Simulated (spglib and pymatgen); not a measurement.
Simulated powder pattern, Cu Kα1, λ = 1.54056 Å (kinematic, ideal powder, no thermal factors, no anomalous dispersion; the 14 strongest lines at most, above 1 %, up to 2θ = 90°):

| 2θ (°) | I/Imax (%) |
|---|---|
| 16.86 | 14 |
| 19.87 | 12 |
| 25.17 | 16 |
| 25.48 | 34 |
| 26.18 | 11 |
| 27.55 | 100 |
| 29.11 | 26 |
| 29.19 | 9.0 |
| 30.06 | 12 |
| 34.10 | 11 |
| 34.68 | 12 |
| 36.78 | 9.8 |
| 42.41 | 8.7 |
| 52.72 | 8.5 |

### Question
Which structure gives this pattern?
A) MnSeO3, P2₁/c (No. 14), a = 5.2472 Å, b = 8.2775 Å, c = 13.7617 Å, α = γ = 90.00°, β = 98.73°
B) Dy4MnSe7, Cm (No. 8), a = 13.0776 Å, b = 3.9485 Å, c = 11.9950 Å, α = γ = 90.00°, β = 104.99°
C) ZnSeO4, Cmcm (No. 63), a = 5.4880 Å, b = 8.1505 Å, c = 6.5119 Å, α = β = γ = 90.00°
D) Nd(SeO4)3, P6₃/m (No. 176), a = b = 9.7006 Å, c = 6.3207 Å, α = β = 90.00°, γ = 120.00°

### Answer
A, MnSeO3, P2₁/c (No. 14), a = 5.2472 Å, b = 8.2775 Å, c = 13.7617 Å, α = γ = 90.00°, β = 98.73°

Other candidates: Dy4MnSe7, DFT-relaxed, Materials Project mp-1225351; Nd(SeO4)3, DFT-relaxed, Materials Project mp-1198525; ZnSeO4, DFT-relaxed, Materials Project mp-754358.

Coordinates from mp-1199914 of the Materials Project (computed, not measured). Worked out with spglib and pymatgen to 0.01 Å.
